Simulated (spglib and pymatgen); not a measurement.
**K5P2Au in P6₃/mmc**

Space group P6₃/mmc (No. 194); a = b = 5.656 Å, c = 18.714 Å, α = β = 90.00°, γ = 120.00°

```json
[
 {"atom": "K", "site": "4e", "symmetry": "3m.", "x": "0.0000", "y": "0.0000", "z": "0.1456"},
 {"atom": "K", "site": "2d", "symmetry": "-6m2", "x": "0.6667", "y": "0.3333", "z": "0.2500"},
 {"atom": "K", "site": "4f", "symmetry": "3m.", "x": "0.6667", "y": "0.3333", "z": "0.0489"},
 {"atom": "P", "site": "4f", "symmetry": "3m.", "x": "0.3333", "y": "0.6667", "z": "0.1225"},
 {"atom": "Au", "site": "2c", "symmetry": "-6m2", "x": "0.3333", "y": "0.6667", "z": "0.2500"}
]
```

Question: Expand the sites to the full conventional cell.

Answer: 16 atoms, in fractional coordinates:

| atom | x | y | z |
|---|---|---|---|
| K | 0.0000 | 0.0000 | 0.1456 |
| K | 0.0000 | 0.0000 | 0.3544 |
| K | 0.0000 | 0.0000 | 0.6456 |
| K | 0.0000 | 0.0000 | 0.8544 |
| K | 0.3333 | 0.6667 | 0.7500 |
| K | 0.6667 | 0.3333 | 0.2500 |
| K | 0.3333 | 0.6667 | 0.5489 |
| K | 0.3333 | 0.6667 | 0.9511 |
| K | 0.6667 | 0.3333 | 0.0489 |
| K | 0.6667 | 0.3333 | 0.4511 |
| P | 0.3333 | 0.6667 | 0.1225 |
| P | 0.3333 | 0.6667 | 0.3775 |
| P | 0.6667 | 0.3333 | 0.6225 |
| P | 0.6667 | 0.3333 | 0.8775 |
| Au | 0.3333 | 0.6667 | 0.2500 |
| Au | 0.6667 | 0.3333 | 0.7500 |

Structure: Materials Project mp-14624, relaxed with DFT. Worked out with spglib and pymatgen to 0.01 Å.
